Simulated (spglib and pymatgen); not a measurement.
```cif
data_Al4Br32Nb4
_chemical_formula_sum 'Al4 Nb4 Br32'
_space_group_name_H-M_alt 'Cmcm'
_space_group_IT_number 63
_space_group_name_Hall '-C 2c 2'
_cell_length_a 8.62099
_cell_length_b 18.25008
_cell_length_c 8.78081
_cell_angle_alpha 90.000
_cell_angle_beta 90.000
_cell_angle_gamma 90.000
loop_
_atom_site_label
_atom_site_type_symbol
_atom_site_symmetry_multiplicity
_atom_site_Wyckoff_symbol
_atom_site_fract_x
_atom_site_fract_y
_atom_site_fract_z
_atom_site_occupancy
Al1 Al 4 c 0.00000 0.18547 0.25000 1
Nb1 Nb 4 c 0.00000 0.39049 0.25000 1
Br1 Br 8 g 0.20891 0.26974 0.25000 1
Br2 Br 8 f 0.00000 0.63134 0.02852 1
Br3 Br 8 g 0.21638 0.47367 0.25000 1
Br4 Br 8 f 0.00000 0.11789 0.03390 1
```

Task: List the strongest reflections for Cu Kα radiation (λ = 1.54184 Å).

Result: Simulated powder pattern, Cu Kα, λ = 1.54184 Å (kinematic, ideal powder, no thermal factors, no anomalous dispersion; the 30 strongest lines at most, above 1 %, up to 2θ = 90°):

```json
[
 {"2θ (°)": "11.35", "I/Imax (%)": "17", "hkl": "(110)"},
 {"2θ (°)": "14.00", "I/Imax (%)": "13", "hkl": "(021)"},
 {"2θ (°)": "15.20", "I/Imax (%)": "39", "hkl": "(111)"},
 {"2θ (°)": "19.46", "I/Imax (%)": "5.8", "hkl": "(040)"},
 {"2θ (°)": "20.23", "I/Imax (%)": "6.0", "hkl": "(002)"},
 {"2θ (°)": "20.61", "I/Imax (%)": "6.6", "hkl": "(200)"},
 {"2θ (°)": "23.25", "I/Imax (%)": "9.0", "hkl": "(112)"},
 {"2θ (°)": "28.21", "I/Imax (%)": "56", "hkl": "(042)"},
 {"2θ (°)": "28.49", "I/Imax (%)": "100", "hkl": "(240)"},
 {"2θ (°)": "29.03", "I/Imax (%)": "49", "hkl": "(202)"},
 {"2θ (°)": "31.12", "I/Imax (%)": "8.3", "hkl": "(061)"},
 {"2θ (°)": "32.12", "I/Imax (%)": "20", "hkl": "(023)"},
 {"2θ (°)": "32.68", "I/Imax (%)": "5.3", "hkl": "(113)"},
 {"2θ (°)": "37.61", "I/Imax (%)": "14", "hkl": "(261)"},
 {"2θ (°)": "38.46", "I/Imax (%)": "6.0", "hkl": "(223)"},
 {"2θ (°)": "39.50", "I/Imax (%)": "11", "hkl": "(080)"},
 {"2θ (°)": "41.12", "I/Imax (%)": "19", "hkl": "(004)"},
 {"2θ (°)": "41.29", "I/Imax (%)": "6.6", "hkl": "(351)"},
 {"2θ (°)": "41.92", "I/Imax (%)": "16", "hkl": "(400)"},
 {"2θ (°)": "45.16", "I/Imax (%)": "11", "hkl": "(352)+(134)"},
 {"2θ (°)": "48.03", "I/Imax (%)": "26", "hkl": "(263)"},
 {"2θ (°)": "49.76", "I/Imax (%)": "12", "hkl": "(282)"},
 {"2θ (°)": "50.78", "I/Imax (%)": "28", "hkl": "(244)"},
 {"2θ (°)": "51.29", "I/Imax (%)": "12", "hkl": "(442)"},
 {"2θ (°)": "53.77", "I/Imax (%)": "7.3", "hkl": "(423)"},
 {"2θ (°)": "59.71", "I/Imax (%)": "8.5", "hkl": "(0 10 3)"},
 {"2θ (°)": "60.17", "I/Imax (%)": "8.0", "hkl": "(404)"},
 {"2θ (°)": "60.91", "I/Imax (%)": "6.2", "hkl": "(065)+(0 12 0)"},
 {"2θ (°)": "76.69", "I/Imax (%)": "7.4", "hkl": "(027)+(465)"},
 {"2θ (°)": "87.01", "I/Imax (%)": "7.7", "hkl": "(267)"}
]
```

Structure: Materials Project mp-1105368, relaxed with DFT. (spglib and pymatgen; tolerance 0.01 Å.)
